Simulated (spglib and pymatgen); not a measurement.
Space group Pnma (No. 62); a = 7.346 Å, b = 5.309 Å, c = 9.572 Å, α = β = γ = 90.00°

| atom | site | symmetry | x | y | z |
|---|---|---|---|---|---|
| Yb | 4c | .m. | 0.0146 | 0.7500 | 0.2895 |
| Yb | 4c | .m. | 0.3089 | 0.2500 | 0.4233 |
| Pb | 4c | .m. | 0.2611 | 0.2500 | 0.0952 |

List all atoms of the conventional cell.

12 atoms, in fractional coordinates:

| atom | x | y | z |
|---|---|---|---|
| Yb | 0.0146 | 0.7500 | 0.2895 |
| Yb | 0.4854 | 0.2500 | 0.7895 |
| Yb | 0.5146 | 0.7500 | 0.2105 |
| Yb | 0.9854 | 0.2500 | 0.7105 |
| Yb | 0.1911 | 0.7500 | 0.9233 |
| Yb | 0.3089 | 0.2500 | 0.4233 |
| Yb | 0.6911 | 0.7500 | 0.5767 |
| Yb | 0.8089 | 0.2500 | 0.0767 |
| Pb | 0.2389 | 0.7500 | 0.5952 |
| Pb | 0.2611 | 0.2500 | 0.0952 |
| Pb | 0.7389 | 0.7500 | 0.9048 |
| Pb | 0.7611 | 0.2500 | 0.4048 |

Coordinates from mp-11544 of the Materials Project (computed, not measured). Worked out with spglib and pymatgen to 0.01 Å.
